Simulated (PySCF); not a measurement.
Gas-phase reaction: InF3 + 4 H = InH + 3 HF

Computed with PySCF and rigid-rotor harmonic-oscillator thermochemistry at 1 bar. † marks an energy on the PBE0/def2-TZVP geometry and frequencies. MP2 and CCSD(T) freeze the core. Open shells (unrestricted): H (multiplicity 2); the rest are closed-shell singlets. In: scalar-relativistic def2 core potential, no spin-orbit coupling. InH: computed as isolated molecules; such fragments, hydroxides, amides, oligomers or adducts are transient or little studied in the gas. MP2 isn't extrapolated to the basis-set limit. CCSD(T) isn't extrapolated to the basis-set limit.

HF/def2-TZVP† gives ΔH°(298 K) = -536 kJ.

Question: What do CCSD(T)/def2-TZVPP†, CCSD(T)/def2-SVP†, MP2/def2-TZVPP† give?

Answer: CCSD(T)/def2-TZVPP†: -750 kJ; CCSD(T)/def2-SVP†: -685 kJ; MP2/def2-TZVPP†: -703 kJ. For scale, ΔH°(298 K) is -536 kJ at this level, -714 kJ at ωB97M-V/def2-TZVP†, and runs from -799 to -536 kJ over the 18 levels computed.
